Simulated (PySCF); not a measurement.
Gas-phase reaction: 2 SnF3 + 4 HF ⇌ 2 SnH2 + 5 F2

Energies from PySCF, thermal terms from the rigid-rotor harmonic-oscillator model, ideal gas at 1 bar. † marks an energy on the PBE0/def2-TZVP geometry and frequencies. Open shells (unrestricted): SnF3 (multiplicity 2); the rest are closed-shell singlets. B3LYP is the form with VWN-RPA correlation. Sn: scalar-relativistic def2 core potential, no spin-orbit coupling. SnF3, SnH2: computed as isolated molecules; such fragments, hydroxides, amides, oligomers or adducts are transient or little studied in the gas.

```json
[
 {"level": "B3LYP/def2-TZVP†", "ΔH°(298 K), kJ": "?"},
 {"level": "PBE/def2-TZVP†", "ΔH°(298 K), kJ": "?"},
 {"level": "PBE0/def2-QZVP†", "ΔH°(298 K), kJ": "2960"},
 {"level": "ωB97M-V/def2-TZVP†", "ΔH°(298 K), kJ": "2905"},
 {"level": "ωB97X-V/def2-TZVP†", "ΔH°(298 K), kJ": "2899"}
]
```

Complete the blanks.


- B3LYP/def2-TZVP†, ΔH°(298 K), kJ: 2865
- PBE/def2-TZVP†, ΔH°(298 K), kJ: 2790
